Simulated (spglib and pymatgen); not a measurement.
# K3Sm(AsS4)2: a form to analyse

Space group C2/c (No. 15); a = 10.579 Å, b = 19.238 Å, c = 9.064 Å, α = 90.00°, β = 117.60°, γ = 90.00°

```json
[
 {"atom": "K", "site": "4e", "symmetry": "2", "x": "0.0000", "y": "0.0047", "z": "0.7500"},
 {"atom": "K", "site": "4e", "symmetry": "2", "x": "0.0000", "y": "0.7393", "z": "0.2500"},
 {"atom": "K", "site": "4b", "symmetry": "-1", "x": "0.0000", "y": "0.5000", "z": "0.0000"},
 {"atom": "Sm", "site": "4e", "symmetry": "2", "x": "0.0000", "y": "0.2428", "z": "0.2500"},
 {"atom": "As", "site": "8f", "symmetry": "1", "x": "0.2185", "y": "0.1243", "z": "0.6028"},
 {"atom": "S", "site": "8f", "symmetry": "1", "x": "0.2530", "y": "0.0135", "z": "0.6280"},
 {"atom": "S", "site": "8f", "symmetry": "1", "x": "0.0121", "y": "0.1451", "z": "0.0208"},
 {"atom": "S", "site": "8f", "symmetry": "1", "x": "0.1814", "y": "0.3219", "z": "0.1556"},
 {"atom": "S", "site": "8f", "symmetry": "1", "x": "0.2982", "y": "0.1728", "z": "0.4420"}
]
```

Primitive lattice vectors (Å):
```
 5.2897  -9.6189   0.0000
 5.2897   9.6189   0.0000
-4.1989   0.0000   8.0323
```

Task: Compute the reciprocal basis b1, b2, b3 (a_i·b_j = 2π δ_ij).

Result: rows in 1/Å:
```
 0.5939  -0.3266   0.3105
 0.5939   0.3266   0.3105
 0.0000   0.0000   0.7822
```

Zone volume 0.3035 Å⁻³.

Task: Reduce the Γ-centred 3×3×3 Monkhorst–Pack mesh by symmetry and time reversal: how many points are left?

Result: 10 of 27.

The structure is the DFT-relaxed one (GGA, GGA+U or r2SCAN) of Materials Project entry mp-560964. Worked out with spglib and pymatgen to 0.01 Å.
